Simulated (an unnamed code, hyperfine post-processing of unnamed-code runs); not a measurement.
# Li2Fe5P4O16: working out a paramagnetic 31P shift

A spin-polarised calculation (DFT, PBEsol+U, plane-wave PAW, default files (PAW set soft_2), collinear spin, scalar-relativistic; the unnamed code) with all Fe moments parallel (S = 2 each) puts a spin density ρ↑ − ρ↓ of 0.4814 e/Å³, counted along the moments, at one P nucleus (7 Fe through links of 123 to 131° (4) and 135 to 141° (3)). Take g = 2, spin-only moments and Θ = 0 K (a pure Curie law); γ/2π of 31P is 17.2515 MHz/T.

**Task.** Find the contact field, the hyperfine constant and the contact shift at 298 K and 250 K, supposing that the crystal is a paramagnet with these local moments at both.

1. A spin density ρ_s carries a moment density μB ρ_s, and the contact field is B_c = (2μ₀/3) μB ρ_s. For 1 e/Å³ that is 7.769 T, so B_c = 3.74 T.

2. With H = A S·I summed over the ions, A = γB_c/(2πS) = 17.2515 × 3.74 / 2 = 32.3 MHz.

3. In a field B0 the paramagnet reaches only a fraction of saturation, M/M_sat = g μB (S + 1) B0 / [3 k_B (T − Θ)]. At 298 K this is 4.5081e-03 per tesla, or 4.24 % at 9.4 T.

4. The shift is that fraction of B_c over B0, so B0 drops out: δ = 3.74 × 4.5081e-03 × 10⁶ = 16900 ppm at 298 K.

5. At 250 K it scales by (298 − Θ)/(250 − Θ) = 1.192, to 20100 ppm.

6. The sign says that the spin at the nucleus is parallel to the Fe moments, as where half-filled orbitals delocalise onto the site. Over this level and the 1 other of the session's ladder with the same moment and an open gap (any hybrids aside), the field runs from 3.35 to 3.74 T. Spin flips in this cell gave a rough Θ of -34 K, not relied on, which would scale the first shift by 0.90. Orbital and pseudocontact parts are not included.

Wall times in the study that this comes from, which may hold more runs than are used here (unnamed code, Li2Fe5P4O16, 27 atoms, cutoff 420 eV), all on 4 threads of Intel Xeon Platinum 8488C (Sapphire Rapids), shared host:

| run | level | k-mesh | runs | wall time |
| --- | --- | --- | --- | --- |
| relaxation of atoms and fields at the nuclei | PBEsol+U, spin-polarised | 4×3×3 | 1 | 11 min |
| SCF and fields at the nuclei | PBEsol+U, spin-polarised | 5×4×3 | 4 | 3 to 7.8 min each |
| SCF and fields at the nuclei | LDA+U, spin-polarised | 5×4×3 | 1 | 2.5 min |
| SCF and fields at the nuclei | PBEsol, spin-polarised | 5×4×3 | 1 | 78 s |
| SCF and fields at the nuclei (altered settings) | PBEsol+U, spin-polarised | 5×4×3 | 1 | 4.5 min |

[Hosts, paths, dates, database ids (printed as entryN), source tags and the programs' standing remarks are cut or masked in the printed files.]
